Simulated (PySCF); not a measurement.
FSi, SMILES F[Si] (connectivity only; charge and spin as stated), neutral, multiplicity 2.

The structure is a stationary point at PBE0-D3(BJ)/def2-TZVPD.

The numbers are results of PBE/def2-TZVPD (PySCF), not measurements.

Isolated molecule, no solvent.

```yaml
total_energy: -389.12473 hartree
point_group: C∞v
"α spin, highest occupied and lowest empty level": -3.95 and -3.68 eV
"β spin, highest occupied and lowest empty level": -8.30 and -3.37 eV
dipole_moment: 0.73 D
"⟨S²⟩": 0.755 (pure state 0.75)
```
